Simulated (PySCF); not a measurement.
Gas-phase reaction: 2 PH3 + P ⇌ 3 PH2

Computed with PySCF and rigid-rotor harmonic-oscillator thermochemistry at 1 bar. † marks an energy on the PBE0/def2-TZVP geometry and frequencies; other levels use their own. 6-31G* has spherical d functions here. Open shells (unrestricted): P (multiplicity 4), PH2 (multiplicity 2); the rest are closed-shell singlets. B3LYP is the form with VWN-RPA correlation. PH2: computed as isolated molecules; such fragments, hydroxides, amides, oligomers or adducts are transient or little studied in the gas.

HF/6-31G* gives ΔH°(298 K) = 79 kJ.

Q: What do PBE0/def2-QZVP†, B3LYP/6-31G*, PBE0/def2-SVP† give?

A: PBE0/def2-QZVP†: 49 kJ; B3LYP/6-31G*: 50 kJ; PBE0/def2-SVP†: 54 kJ. For scale, ΔH°(298 K) is 79 kJ at this level, 64 kJ at ωB97M-V/def2-TZVP†, and runs from 0 to 99 kJ over the 20 levels computed († marks an energy on the PBE0/def2-TZVP geometry).
